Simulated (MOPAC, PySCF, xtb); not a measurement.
Bond stretch in SiF, doublet.

Levels: GFN1-xTB (xtb); UHF/3-21G = unrestricted Hartree-Fock/3-21G run with PySCF; PM3, unrestricted, heats of formation (MOPAC); UCCSD(T) = CCSD(T) on UHF/cc-pVDZ, 6 core orbitals frozen run with PySCF 2.14.0.

Energies relative to the lowest point of each curve near equilibrium, in kcal/mol; the last columns give the difference from UCCSD(T):

```json
[
 {"R / Å": "1.21", "GFN1-xTB": "141.3", "UHF/3-21G": "181.7", "PM3": "61.9", "UCCSD(T)": "174.8", "GFN1-xTB − UCCSD(T)": "-33.5", "UHF/3-21G − UCCSD(T)": "6.9", "PM3 − UCCSD(T)": "-112.9"},
 {"R / Å": "1.28", "GFN1-xTB": "77.1", "UHF/3-21G": "109.2", "PM3": "38.8", "UCCSD(T)": "107.3", "GFN1-xTB − UCCSD(T)": "-30.2", "UHF/3-21G − UCCSD(T)": "1.8", "PM3 − UCCSD(T)": "-68.6"},
 {"R / Å": "1.38", "GFN1-xTB": "28.6", "UHF/3-21G": "46.0", "PM3": "15.4", "UCCSD(T)": "48.0", "GFN1-xTB − UCCSD(T)": "-19.5", "UHF/3-21G − UCCSD(T)": "-2.1", "PM3 − UCCSD(T)": "-32.7"},
 {"R / Å": "1.45", "GFN1-xTB": "12.0", "UHF/3-21G": "21.2", "PM3": "5.5", "UCCSD(T)": "24.0", "GFN1-xTB − UCCSD(T)": "-12.1", "UHF/3-21G − UCCSD(T)": "-2.9", "PM3 − UCCSD(T)": "-18.5"},
 {"R / Å": "1.53", "GFN1-xTB": "2.9", "UHF/3-21G": "5.8", "PM3": "0.4", "UCCSD(T)": "8.3", "GFN1-xTB − UCCSD(T)": "-5.5", "UHF/3-21G − UCCSD(T)": "-2.5", "PM3 − UCCSD(T)": "-8.0"},
 {"R / Å": "1.55", "GFN1-xTB": "1.7", "UHF/3-21G": "3.6", "PM3": "0.0", "UCCSD(T)": "5.9", "GFN1-xTB − UCCSD(T)": "-4.2", "UHF/3-21G − UCCSD(T)": "-2.3", "PM3 − UCCSD(T)": "-5.9"},
 {"R / Å": "1.61", "GFN1-xTB": "0.0", "UHF/3-21G": "0.1", "PM3": "0.9", "UCCSD(T)": "1.3", "GFN1-xTB − UCCSD(T)": "-1.3", "UHF/3-21G − UCCSD(T)": "-1.3", "PM3 − UCCSD(T)": "-0.4"},
 {"R / Å": "1.67", "GFN1-xTB": "0.3", "UHF/3-21G": "0.0", "PM3": "4.5", "UCCSD(T)": "0.0", "GFN1-xTB − UCCSD(T)": "0.3", "UHF/3-21G − UCCSD(T)": "0.0", "PM3 − UCCSD(T)": "4.5"},
 {"R / Å": "1.72", "GFN1-xTB": "1.7", "UHF/3-21G": "1.9", "PM3": "9.0", "UCCSD(T)": "0.8", "GFN1-xTB − UCCSD(T)": "0.9", "UHF/3-21G − UCCSD(T)": "1.2", "PM3 − UCCSD(T)": "8.3"},
 {"R / Å": "1.78", "GFN1-xTB": "4.3", "UHF/3-21G": "6.0", "PM3": "16.0", "UCCSD(T)": "3.4", "GFN1-xTB − UCCSD(T)": "0.9", "UHF/3-21G − UCCSD(T)": "2.6", "PM3 − UCCSD(T)": "12.6"},
 {"R / Å": "1.86", "GFN1-xTB": "8.9", "UHF/3-21G": "13.4", "PM3": "26.9", "UCCSD(T)": "8.9", "GFN1-xTB − UCCSD(T)": "0.0", "UHF/3-21G − UCCSD(T)": "4.5", "PM3 − UCCSD(T)": "18.0"},
 {"R / Å": "2.02", "GFN1-xTB": "20.6", "UHF/3-21G": "31.6", "PM3": "49.7", "UCCSD(T)": "23.7", "GFN1-xTB − UCCSD(T)": "-3.2", "UHF/3-21G − UCCSD(T)": "7.8", "PM3 − UCCSD(T)": "25.9"},
 {"R / Å": "2.17", "GFN1-xTB": "33.5", "UHF/3-21G": "49.3", "PM3": "68.3", "UCCSD(T)": "39.2", "GFN1-xTB − UCCSD(T)": "-5.7", "UHF/3-21G − UCCSD(T)": "10.1", "PM3 − UCCSD(T)": "29.1"}
]
```

GFN1-xTB is furthest from UCCSD(T) at 1.21 (-33.5 kcal/mol, below); its mean absolute difference over the points is 9.0 kcal/mol.

UHF/3-21G is furthest from UCCSD(T) at 2.17 (10.1 kcal/mol, above); its mean absolute difference over the points is 3.5 kcal/mol.

PM3 is furthest from UCCSD(T) at 1.21 (-112.9 kcal/mol, below); its mean absolute difference over the points is 26.6 kcal/mol.

The scan ran from 1.21 to 6.40 Å; beyond the distances shown one of the unrestricted levels run for this scan, shown here or not, changes its spin distribution in one step.
